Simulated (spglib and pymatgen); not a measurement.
**TbAl$_{7}$Au$_{3}$: one structure**

TbAl7Au3: trigonal, a = 8.1087 Å, b = 8.1087 Å, c = 21.1563 Å, α = 90.00°, β = 90.00°, γ = 120.00°.

Give the spacings of the planes (1 -2 2) and (1 3 -1) and the angle between them.

d(1 -2 2) = 3.786 Å, d(1 3 -1) = 1.939 Å, angle between normals 134.7°; both lie in the zone [-4 3 5].

Compute d for (3 3 -1) and (-1 1 3) and their interplanar angle.

d(3 3 -1) = 1.349 Å, d(-1 1 3) = 4.976 Å, angle between normals 92.6°; both lie in the zone [5 -4 3].

Compute d for (-1 2 3) and (3 -1 -1) and their interplanar angle.

d(-1 2 3) = 3.515 Å, d(3 -1 -1) = 2.634 Å, angle between normals 110.1°; both lie in the zone [1 8 -5].

Structure: Materials Project mp-11033, relaxed with DFT. Analysis: spglib and pymatgen, 0.01 Å.
